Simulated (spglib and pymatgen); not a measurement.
Eu(GeRh)₂ structure problem

Data:

```xyz
5
Lattice="-2.0828 2.0828 5.3077 2.0828 -2.0828 5.3077 2.0828 2.0828 -5.3077" Properties=species:S:1:pos:R:3 pbc="T T T"
Eu     0.0000     0.0000     0.0000
Ge     0.0000     0.0000     3.9402
Ge     0.0000     0.0000     6.6752
Rh     0.0000     2.0828     2.6538
Rh     2.0828     0.0000     2.6538
```

Task: What is the symmetry of this crystal? Give space group, standard cell and sites.

Result: Tetragonal, point group 4/mmm, Pearson symbol tI10; the primitive cell holds 5 atoms. Sites, in one of the equivalent choices of origin:

Space group I4/mmm (No. 139); a = 4.1656 Å, b = 4.1656 Å, c = 10.6154 Å, α = 90.00°, β = 90.00°, γ = 90.00°

| atom | site | symmetry | x | y | z |
|---|---|---|---|---|---|
| Eu | 2a | 4/mmm | 0.0000 | 0.0000 | 0.0000 |
| Ge | 4e | 4mm | 0.0000 | 0.0000 | 0.3712 |
| Rh | 4d | -4m2 | 0.0000 | 0.5000 | 0.2500 |

Structure: Materials Project mp-626981, relaxed with DFT. Worked out with spglib and pymatgen to 0.01 Å.
